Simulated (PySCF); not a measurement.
Gas-phase reaction: 2 GeO + 5 H2O2 → 2 Ge(OH)4 + 2 HO2

Method: PySCF energies (xtb for GFN2) plus ideal-gas RRHO corrections (1 bar). † marks an energy on the PBE0/def2-TZVP geometry and frequencies; other levels use their own. MP2 and CCSD(T) freeze the core. 6-31G* has spherical d functions here. Open shells (unrestricted): HO2 (multiplicity 2); the rest are closed-shell singlets. GFN2 has no spin-polarisation term. B3LYP is the form with VWN-RPA correlation. Ge: all electrons, no relativistic terms. Ge(OH)4: computed as isolated molecules; such fragments, hydroxides, amides, oligomers or adducts are transient or little studied in the gas. MP2 isn't extrapolated to the basis-set limit. CCSD(T) isn't extrapolated to the basis-set limit. Warning, large T1 diagnostic: GeO (CCSD(T)/def2-TZVPP†). Warning, point group unlike the PBE0 one: H2O2 (GFN2-xTB).

| level | ΔH°(298 K), kJ |
|---|---|
| B3LYP/6-31G* | ___ |
| CCSD(T)/def2-TZVPP† | -1297 |
| GFN2-xTB | ___ |
| MP2/def2-SVP† | -1248 |
| LDA/def2-TZVP† | -1281 |

### Question
Some entries are withheld; supply them.

### Answer

- B3LYP/6-31G*, ΔH°(298 K), kJ: -1126
- GFN2-xTB, ΔH°(298 K), kJ: -573
